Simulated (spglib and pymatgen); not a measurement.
**Rb2EuAgCl6: one structure**

Rb₂EuAgCl₆: cubic, a = 10.8125 Å, b = 10.8125 Å, c = 10.8125 Å, α = 90.00°, β = 90.00°, γ = 90.00°.

**Question.** Give the spacings of the planes (001) and (111) and the angle between them.

**Answer.** d(001) = 10.813 Å, d(111) = 6.243 Å, angle between normals 54.7°; both lie in the zone [-1 1 0].

**Question.** Compute d for (322) and (-2 3 1) and their interplanar angle.

**Answer.** d(322) = 2.622 Å, d(-2 3 1) = 2.890 Å, angle between normals 82.6°; both lie in the zone [-4 -7 13].

**Question.** Compute d for (-1 2 0) and (3 3 -2) and their interplanar angle.

**Answer.** d(-1 2 0) = 4.836 Å, d(3 3 -2) = 2.305 Å, angle between normals 73.4°; both lie in the zone [-4 -2 -9].

The structure is the DFT-relaxed one (GGA, GGA+U or r2SCAN) of Materials Project entry mp-1111732. Worked out with spglib and pymatgen to 0.01 Å.
